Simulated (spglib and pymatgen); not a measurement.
**HfCuGe: one structure**

The cell below is in an arbitrary setting: basis, origin, orientation and order of atoms are not standard.

```
CELL_PARAMETERS angstrom
     16.11834    10.93720    -5.78733
      0.69855    -2.88985    -2.29653
     10.19744     6.81452    -5.47326
ATOMIC_POSITIONS crystal
  Cu 0.80516 0.09316 0.46433
  Cu 0.80516 0.09316 0.96433
  Ge 0.80516 0.59316 0.83738
  Ge 0.80516 0.59316 0.09128
  Hf 0.80516 0.59316 0.63410
  Hf 0.80516 0.59316 0.29456
```

Question: Reduce this cell to its standard setting and name the space group.

Answer: Tetragonal, point group 4/mmm, Pearson symbol tI12; the primitive cell holds 6 atoms. Sites, in one of the equivalent choices of origin:

Space group I4/mmm (No. 139); a = 3.7568 Å, b = 3.7568 Å, c = 13.4306 Å, α = 90.00°, β = 90.00°, γ = 90.00°

```csv
atom,site,symmetry,x,y,z
Hf,4e,4mm,0.0000,0.0000,0.3302
Cu,4c,mmm.,0.0000,0.5000,0.0000
Ge,4e,4mm,0.0000,0.0000,0.1270
```

Structure: Materials Project mp-1077453, relaxed with DFT. By spglib and pymatgen, symprec 0.01 Å.
